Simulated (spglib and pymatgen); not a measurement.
Space group I-4m2 (No. 119); a = b = 3.937 Å, c = 11.082 Å, α = β = γ = 90.00°

| atom | site | symmetry | x | y | z |
|---|---|---|---|---|---|
| Ca | 2a | -4m2 | 0.0000 | 0.0000 | 0.0000 |
| Mn | 2d | -4m2 | 0.5000 | 0.0000 | 0.2500 |
| Fe | 2c | -4m2 | 0.0000 | 0.5000 | 0.2500 |
| Ge | 4e | 2mm. | 0.0000 | 0.0000 | 0.3784 |

Question: What layers does a cut along (001) meet, and what is the surface unit cell?

Answer: Surface mesh 3.937 Å × 3.937 Å, angle 90.0°, area 15.50 Å². The stacking repeats (up to a lateral shift) every 5.541 Å. Layers (atoms within 0.1 Å grouped), per mesh:

```tsv
layer	height (Å)	atoms	gap to next (Å)
1	0.00	Fe Mn	1.42
2	1.42	Ge	1.35
3	2.77	Ca	1.35
4	4.12	Ge	1.42
```

Coordinates from mp-1227251 of the Materials Project (computed, not measured). By spglib and pymatgen, symprec 0.01 Å.
